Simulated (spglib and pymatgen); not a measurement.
**Pr6Fe13Cu: one structure**

Space group I4/mcm (No. 140); a = 8.0557 Å, b = 8.0557 Å, c = 22.8842 Å, α = 90.00°, β = 90.00°, γ = 90.00°

```
atom  site  symmetry       x       y       z
----  ----  --------  ------  ------  ------
Pr     16l       ..m  0.3359  0.1641  0.1885
Pr      8f       4..  0.0000  0.0000  0.1098
Fe     16l       ..m  0.3220  0.1780  0.0596
Fe     16k       m..  0.0669  0.2110  0.0000
Fe     16l       ..m  0.1140  0.3860  0.0954
Fe      4d      m.mm  0.0000  0.5000  0.0000
Cu      4a       422  0.0000  0.0000  0.2500
```

Problem. Which lines does a powder of this crystal give with Mo Kα radiation (λ = 0.71073 Å)?

Solution. Simulated powder pattern, Mo Kα, λ = 0.71073 Å (kinematic, ideal powder, no thermal factors, no anomalous dispersion; the 30 strongest lines at most, above 1 %, up to 2θ = 45°):

```json
[
 {"2θ (°)": "3.56", "d (Å)": "11.442", "I/Imax (%)": "39", "hkl": "(002)"},
 {"2θ (°)": "12.39", "d (Å)": "3.293", "I/Imax (%)": "15", "hkl": "(204)"},
 {"2θ (°)": "12.53", "d (Å)": "3.258", "I/Imax (%)": "86", "hkl": "(213)"},
 {"2θ (°)": "14.34", "d (Å)": "2.848", "I/Imax (%)": "31", "hkl": "(220)"},
 {"2θ (°)": "14.42", "d (Å)": "2.831", "I/Imax (%)": "98", "hkl": "(215)"},
 {"2θ (°)": "14.74", "d (Å)": "2.769", "I/Imax (%)": "23", "hkl": "(206)"},
 {"2θ (°)": "15.98", "d (Å)": "2.556", "I/Imax (%)": "40", "hkl": "(118)"},
 {"2θ (°)": "16.04", "d (Å)": "2.547", "I/Imax (%)": "100", "hkl": "(310)"},
 {"2θ (°)": "16.43", "d (Å)": "2.487", "I/Imax (%)": "20", "hkl": "(312)"},
 {"2θ (°)": "16.88", "d (Å)": "2.421", "I/Imax (%)": "33", "hkl": "(217)"},
 {"2θ (°)": "17.53", "d (Å)": "2.332", "I/Imax (%)": "80", "hkl": "(208)"},
 {"2θ (°)": "17.57", "d (Å)": "2.327", "I/Imax (%)": "42", "hkl": "(314)"},
 {"2θ (°)": "17.87", "d (Å)": "2.288", "I/Imax (%)": "30", "hkl": "(0 0 10)"},
 {"2θ (°)": "19.31", "d (Å)": "2.118", "I/Imax (%)": "21", "hkl": "(316)"},
 {"2θ (°)": "19.70", "d (Å)": "2.077", "I/Imax (%)": "48", "hkl": "(219)"},
 {"2θ (°)": "20.39", "d (Å)": "2.008", "I/Imax (%)": "24", "hkl": "(325)"},
 {"2θ (°)": "21.04", "d (Å)": "1.947", "I/Imax (%)": "52", "hkl": "(411)"},
 {"2θ (°)": "21.57", "d (Å)": "1.899", "I/Imax (%)": "16", "hkl": "(330)"},
 {"2θ (°)": "22.76", "d (Å)": "1.801", "I/Imax (%)": "29", "hkl": "(420)+(2 1 11)"},
 {"2θ (°)": "22.81", "d (Å)": "1.797", "I/Imax (%)": "27", "hkl": "(415)"},
 {"2θ (°)": "24.14", "d (Å)": "1.700", "I/Imax (%)": "16", "hkl": "(336)"},
 {"2θ (°)": "24.92", "d (Å)": "1.647", "I/Imax (%)": "30", "hkl": "(408)"},
 {"2θ (°)": "25.96", "d (Å)": "1.582", "I/Imax (%)": "65", "hkl": "(338)+(2 1 13)"},
 {"2θ (°)": "28.90", "d (Å)": "1.424", "I/Imax (%)": "25", "hkl": "(4 1 11)+(440)"},
 {"2θ (°)": "28.95", "d (Å)": "1.422", "I/Imax (%)": "16", "hkl": "(525)"},
 {"2θ (°)": "29.78", "d (Å)": "1.383", "I/Imax (%)": "17", "hkl": "(518)+(3 2 13)"},
 {"2θ (°)": "29.81", "d (Å)": "1.382", "I/Imax (%)": "15", "hkl": "(530)"},
 {"2θ (°)": "29.94", "d (Å)": "1.376", "I/Imax (%)": "27", "hkl": "(3 1 14)"},
 {"2θ (°)": "30.70", "d (Å)": "1.343", "I/Imax (%)": "14", "hkl": "(600)"},
 {"2θ (°)": "35.57", "d (Å)": "1.164", "I/Imax (%)": "23", "hkl": "(628)"}
]
```

The structure is the DFT-relaxed one (GGA, GGA+U or r2SCAN) of Materials Project entry mp-1197841. (spglib and pymatgen; tolerance 0.01 Å.)
